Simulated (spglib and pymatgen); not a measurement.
Cu3SbS3 in P2₁2₁2₁

Space group P2₁2₁2₁ (No. 19); a = 6.5415 Å, b = 8.0991 Å, c = 10.2686 Å, α = 90.00°, β = 90.00°, γ = 90.00°

| atom | site | symmetry | x | y | z |
|---|---|---|---|---|---|
| Cu | 4a | 1 | 0.0124 | 0.5762 | 0.0334 |
| Cu | 4a | 1 | 0.1300 | 0.3678 | 0.4123 |
| Cu | 4a | 1 | 0.0545 | 0.1691 | 0.0944 |
| Sb | 4a | 1 | 0.1137 | 0.2253 | 0.7640 |
| S | 4a | 1 | 0.3979 | 0.1820 | 0.4262 |
| S | 4a | 1 | 0.1252 | 0.5497 | 0.2452 |
| S | 4a | 1 | 0.3977 | 0.1617 | 0.0545 |

Q: How many optical modes are there at Γ, of which symmetry, and which show in IR and Raman spectra?

A: Point group 222, 28 atoms in the primitive cell, 84 modes. Γ = 21A + 21B1 + 21B2 + 21B3. Acoustic: B1 + B2 + B3. IR active: 20B1 + 20B2 + 20B3. Raman active: 21A + 20B1 + 20B2 + 20B3. Silent: none. (Labels as in phonopy's character tables, standard setting.)

Q: Which tensor components does the point group allow?

A: 
- Point group: 222
- Centre of inversion: no
- Chiral (Sohncke) group: yes
- Spontaneous polarisation: forbidden
- Dielectric tensor: 3 independent; non-zero ε11, ε22, ε33
- Piezoelectric tensor: 3 independent; non-zero d14, d25, d36
- Elastic tensor: 9 independent; non-zero C11, C12, C13, C22, C23, C33, C44, C55, C66

(Cartesian frame: a along x, b in the xy plane; Voigt indices.)

Coordinates from mp-17691 of the Materials Project (computed, not measured). (spglib and pymatgen; tolerance 0.01 Å.)
